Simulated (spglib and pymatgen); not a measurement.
**V$_{3}$Re in Fm-3m**

```cif
data_Re4V12
_chemical_formula_sum 'V12 Re4'
_space_group_name_H-M_alt 'Fm-3m'
_space_group_IT_number 225
_space_group_name_Hall '-F 4 2 3'
_cell_length_a 6.00290
_cell_length_b 6.00290
_cell_length_c 6.00290
_cell_angle_alpha 90.000
_cell_angle_beta 90.000
_cell_angle_gamma 90.000
loop_
_atom_site_label
_atom_site_type_symbol
_atom_site_symmetry_multiplicity
_atom_site_Wyckoff_symbol
_atom_site_fract_x
_atom_site_fract_y
_atom_site_fract_z
_atom_site_occupancy
V1 V 8 c 0.25000 0.25000 0.25000 1
V2 V 4 a 0.00000 0.00000 0.00000 1
Re1 Re 4 b 0.50000 0.50000 0.50000 1
```

Q: Describe the stacking of atomic layers parallel to (111) and the surface mesh of an ideal cut.

A: Surface mesh 4.245 Å × 4.245 Å, angle 120.0°, area 15.60 Å². The stacking repeats (up to a lateral shift) every 3.466 Å. Layers (atoms within 0.1 Å grouped), per mesh:

```json
[
 {"layer": "1", "height (Å)": "0.00", "atoms": "V", "gap to next (Å)": "0.87"},
 {"layer": "2", "height (Å)": "0.87", "atoms": "Re", "gap to next (Å)": "0.87"},
 {"layer": "3", "height (Å)": "1.73", "atoms": "V", "gap to next (Å)": "0.87"},
 {"layer": "4", "height (Å)": "2.60", "atoms": "V", "gap to next (Å)": "0.87"}
]
```

Structure: Materials Project mp-865385, relaxed with DFT. By spglib and pymatgen, symprec 0.01 Å.
